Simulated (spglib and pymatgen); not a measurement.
LaNi$_{2}$AsN in Cmcm

Space group Cmcm (No. 63); a = 3.6999 Å, b = 11.3785 Å, c = 6.9154 Å, α = β = γ = 90.00°

```
atom  site  symmetry       x       y       z
----  ----  --------  ------  ------  ------
La      4c       m2m  0.0000  0.5382  0.2500
Ni      8f       m..  0.0000  0.1689  0.5531
As      4c       m2m  0.0000  0.2682  0.2500
N       4a     2/m..  0.0000  0.0000  0.0000
```

Generate every atomic position in the conventional cell.

20 atoms, in fractional coordinates:

```json
[
 {"atom": "La", "x": "0.0000", "y": "0.4618", "z": "0.7500"},
 {"atom": "La", "x": "0.0000", "y": "0.5382", "z": "0.2500"},
 {"atom": "La", "x": "0.5000", "y": "0.0382", "z": "0.2500"},
 {"atom": "La", "x": "0.5000", "y": "0.9618", "z": "0.7500"},
 {"atom": "Ni", "x": "0.0000", "y": "0.1689", "z": "0.5531"},
 {"atom": "Ni", "x": "0.0000", "y": "0.1689", "z": "0.9469"},
 {"atom": "Ni", "x": "0.0000", "y": "0.8311", "z": "0.0531"},
 {"atom": "Ni", "x": "0.0000", "y": "0.8311", "z": "0.4469"},
 {"atom": "Ni", "x": "0.5000", "y": "0.3311", "z": "0.0531"},
 {"atom": "Ni", "x": "0.5000", "y": "0.3311", "z": "0.4469"},
 {"atom": "Ni", "x": "0.5000", "y": "0.6689", "z": "0.5531"},
 {"atom": "Ni", "x": "0.5000", "y": "0.6689", "z": "0.9469"},
 {"atom": "As", "x": "0.0000", "y": "0.2682", "z": "0.2500"},
 {"atom": "As", "x": "0.0000", "y": "0.7318", "z": "0.7500"},
 {"atom": "As", "x": "0.5000", "y": "0.2318", "z": "0.7500"},
 {"atom": "As", "x": "0.5000", "y": "0.7682", "z": "0.2500"},
 {"atom": "N", "x": "0.0000", "y": "0.0000", "z": "0.0000"},
 {"atom": "N", "x": "0.0000", "y": "0.0000", "z": "0.5000"},
 {"atom": "N", "x": "0.5000", "y": "0.5000", "z": "0.0000"},
 {"atom": "N", "x": "0.5000", "y": "0.5000", "z": "0.5000"}
]
```

The structure is the DFT-relaxed one (GGA, GGA+U or r2SCAN) of Materials Project entry mp-1078408. By spglib and pymatgen, symprec 0.01 Å.
